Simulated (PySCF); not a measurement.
Gas-phase reaction: Si(OH)4 + Si → 2 SiO + 2 H2O

Method: PySCF energies (xtb for GFN2) plus ideal-gas RRHO corrections (1 bar). † marks an energy on the PBE0/def2-TZVP geometry and frequencies; other levels use their own. 6-31G* has spherical d functions here. Open shells (unrestricted): Si (multiplicity 3, electronic degeneracy 9); the rest are closed-shell singlets. GFN2 has no spin-polarisation term. Spin-orbit splitting is ignored; it lowers the true energy and changes the entropy of Si. B3LYP is the form with VWN-RPA correlation. The harmonic model lacks anharmonicity and excited electronic states, which grow with temperature; levels with a mode under 35 cm⁻¹ are left out. Internal rotation in Si(OH)4 is treated as a harmonic vibration of one conformer, which makes the entropy rough.

ΔH° and ΔS° at 298 K: B3LYP/def2-TZVP† 195 kJ, 302 J/K; GFN2-xTB 55 kJ, 298 J/K; HF/6-31G* 364 kJ, 307 J/K; M06-2X/def2-TZVP† 260 kJ, 302 J/K; PBE/def2-SVP 200 kJ, 301 J/K.

Task: With the heat capacities included, give log10 K (1 bar) at 500, 600, 800, 1600, 1800 K from B3LYP/def2-TZVP†, GFN2-xTB, HF/6-31G*, M06-2X/def2-TZVP†, PBE/def2-SVP.

Result: 
```csv
T (K),B3LYP/def2-TZVP†,GFN2-xTB,HF/6-31G*,M06-2X/def2-TZVP†,PBE/def2-SVP
500,-4.7,9.7,-22.1,-11.4,-5.3
600,-1.4,10.5,-15.8,-7.0,-1.9
800,2.6,11.5,-8.1,-1.6,2.2
1600,8.1,12.4,2.9,6.0,7.9
1800,8.7,12.4,4.1,6.8,8.4
```
